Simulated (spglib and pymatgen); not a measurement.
## Tm₃(P₃Pd₁₀)₂: a form to analyse

A powder of Tm3(P3Pd10)2 is cubic.

Simulated powder pattern, Cu Kα, λ = 1.54184 Å (kinematic, ideal powder, no thermal factors, no anomalous dispersion; the 18 strongest lines at most, above 1 %, up to 2θ = 90°):

| 2θ (°) | I/Imax (%) |
|---|---|
| 24.29 | 3.9 |
| 32.96 | 23 |
| 36.21 | 38 |
| 38.49 | 100 |
| 42.06 | 34 |
| 44.09 | 20 |
| 44.74 | 8.8 |
| 47.31 | 4.5 |
| 49.77 | 12 |
| 60.99 | 5.7 |
| 63.08 | 7.2 |
| 65.13 | 29 |
| 66.65 | 14 |
| 70.61 | 4.8 |
| 74.48 | 4.1 |
| 76.86 | 21 |
| 78.27 | 9.2 |
| 89.42 | 3.8 |

Index the lines and give the lattice centring and cell parameters.

Centring F, a = b = c = 12.153 Å, α = β = γ = 90.00°. Lines: 24.29° (311), 32.96° (420), 36.21° (422), 38.49° (333)+(511), 42.06° (440), 44.09° (531), 44.74° (600)+(442), 47.31° (620), 49.77° (622), 60.99° (800), 63.08° (644)+(820), 65.13° (660)+(822), 66.65° (751)+(555), 70.61° (911)+(753), 74.48° (931), 76.86° (844), 78.27° (933)+(771), 89.42° (11 1 1)+(775). The structure behind the pattern has space group Fm-3m (No. 225); the lines alone need not fix it.

The structure is the DFT-relaxed one (GGA, GGA+U or r2SCAN) of Materials Project entry mp-1208086. Analysis: spglib and pymatgen, 0.01 Å.
